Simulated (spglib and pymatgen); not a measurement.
**Mn₂ZnS₄: one structure**

```cif
data_Mn4S8Zn2
_chemical_formula_sum 'Mn4 Zn2 S8'
_space_group_name_H-M_alt 'P 1'
_space_group_IT_number 1
_cell_length_a 7.16221
_cell_length_b 7.16221
_cell_length_c 7.16221
_cell_angle_alpha 60.000
_cell_angle_beta 60.000
_cell_angle_gamma 60.000
loop_
_space_group_symop_operation_xyz
  'x, y, z'
loop_
_atom_site_label
_atom_site_type_symbol
_atom_site_fract_x
_atom_site_fract_y
_atom_site_fract_z
_atom_site_occupancy
Mn1 Mn 0.12500 0.62500 0.62500 1
Mn2 Mn 0.62500 0.62500 0.12500 1
Mn3 Mn 0.62500 0.12500 0.62500 1
Mn4 Mn 0.62500 0.62500 0.62500 1
Zn1 Zn 0.25000 0.25000 0.25000 1
Zn2 Zn 0.00000 0.00000 0.00000 1
S1 S 0.84770 0.38410 0.38410 1
S2 S 0.86590 0.86590 0.40230 1
S3 S 0.38410 0.84770 0.38410 1
S4 S 0.86590 0.86590 0.86590 1
S5 S 0.38410 0.38410 0.38410 1
S6 S 0.86590 0.40230 0.86590 1
S7 S 0.38410 0.38410 0.84770 1
S8 S 0.40230 0.86590 0.86590 1
```

Determine the space group and list the independent atoms.

Cubic, point group m-3m, Pearson symbol cF56, spinel structure; the primitive cell holds 14 atoms. Sites, in one of the equivalent choices of origin:

Space group Fd-3m, origin choice 1 (No. 227); a = 10.129 Å, b = 10.129 Å, c = 10.129 Å, α = 90.00°, β = 90.00°, γ = 90.00°

```
atom  site  symmetry       x       y       z
----  ----  --------  ------  ------  ------
Mn     16c      .-3m  0.1250  0.1250  0.1250
Zn      8b      -43m  0.5000  0.5000  0.5000
S      32e       .3m  0.3659  0.3659  0.3659
```

The structure is the DFT-relaxed one (GGA, GGA+U or r2SCAN) of Materials Project entry mp-1104162. (spglib and pymatgen; tolerance 0.01 Å.)
